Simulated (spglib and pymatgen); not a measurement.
Simulated powder pattern, Cu Kα1, λ = 1.54056 Å (kinematic, ideal powder, no thermal factors, no anomalous dispersion; the 14 strongest lines at most, above 1 %, up to 2θ = 90°):

```csv
2θ (°),I/Imax (%)
12.00,73
16.59,14
23.85,28
29.59,100
31.81,15
34.19,19
36.48,56
45.77,9.7
45.99,27
47.60,31
49.27,12
57.05,13
61.42,10
71.06,13
```

Problem. Pick the candidate that matches the pattern.
A) AgBi(PSe3)2, R-3, hexagonal axes (No. 148), a = b = 6.7551 Å, c = 43.0223 Å, α = β = 90.00°, γ = 120.00°
B) KBi(PSe3)2, P2₁ (No. 4), a = 7.0108 Å, b = 7.8269 Å, c = 10.2426 Å, α = γ = 90.00°, β = 91.51°
C) TlCuPSe3, P2₁/c (No. 14), a = 7.6669 Å, b = 9.4389 Å, c = 11.4684 Å, α = γ = 90.00°, β = 130.78°
D) CuBi(PSe3)2, P-31c (No. 163), a = b = 6.6123 Å, c = 14.7377 Å, α = β = 90.00°, γ = 120.00°

Solution. D, CuBi(PSe3)2, P-31c (No. 163), a = b = 6.6123 Å, c = 14.7377 Å, α = β = 90.00°, γ = 120.00°

Other candidates: KBi(PSe3)2, DFT-relaxed, Materials Project mp-568802; TlCuPSe3, DFT-relaxed, Materials Project mp-569129; AgBi(PSe3)2, DFT-relaxed, Materials Project mp-569126.

The structure is the DFT-relaxed one (GGA, GGA+U or r2SCAN) of Materials Project entry mp-569715. (spglib and pymatgen; tolerance 0.01 Å.)
